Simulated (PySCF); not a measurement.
Gas-phase reaction: 3 GaCl + GaI3 = 3 GaI + GaCl3

Energies from PySCF (xtb for GFN2), thermal terms from the rigid-rotor harmonic-oscillator model, ideal gas at 1 bar. † marks an energy on the PBE0/def2-TZVP geometry and frequencies; other levels use their own. All species are closed-shell singlets. B3LYP is the form with VWN-RPA correlation. I: scalar-relativistic def2 core potential, no spin-orbit coupling. Ga: all electrons, no relativistic terms.

```csv
level,"ΔH°(298 K), kJ"
B3LYP/def2-TZVP†,___
GFN2-xTB,28
HF/def2-TZVP†,___
PBE0/def2-TZVP,17
r2SCAN/def2-TZVP†,___
LDA/def2-TZVP†,22
ωB97X-V/def2-TZVP†,26
```

Question: Fill in the missing entries.

Answer: 
- B3LYP/def2-TZVP†, ΔH°(298 K), kJ: 18
- HF/def2-TZVP†, ΔH°(298 K), kJ: 4
- r2SCAN/def2-TZVP†, ΔH°(298 K), kJ: 19
